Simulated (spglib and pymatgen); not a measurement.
Space group P4mm (No. 99); a = b = 4.473 Å, c = 11.088 Å, α = β = γ = 90.00°

| atom | site | symmetry | x | y | z |
|---|---|---|---|---|---|
| Sr | 1a | 4mm | 0.0000 | 0.0000 | 0.9992 |
| Sr | 1b | 4mm | 0.5000 | 0.5000 | 0.5010 |
| Al | 2c | 2mm. | 0.0000 | 0.5000 | 0.2506 |
| Al | 2c | 2mm. | 0.0000 | 0.5000 | 0.7502 |
| Al | 1a | 4mm | 0.0000 | 0.0000 | 0.6178 |
| Al | 1a | 4mm | 0.0000 | 0.0000 | 0.3805 |
| Al | 1b | 4mm | 0.5000 | 0.5000 | 0.8824 |
| Ge | 1b | 4mm | 0.5000 | 0.5000 | 0.1174 |

**Question.** Do the factor-group analysis of the Γ-point phonons.

**Answer.** Point group 4mm, 10 atoms in the primitive cell, 30 modes. Γ = 8A1 + 2B1 + 10E. Acoustic: A1 + E. IR active: 7A1 + 9E. Raman active: 7A1 + 2B1 + 9E. Silent: none. (Labels as in phonopy's character tables, standard setting.)

The structure is the DFT-relaxed one (GGA, GGA+U or r2SCAN) of Materials Project entry mp-1218856. (spglib and pymatgen; tolerance 0.01 Å.)
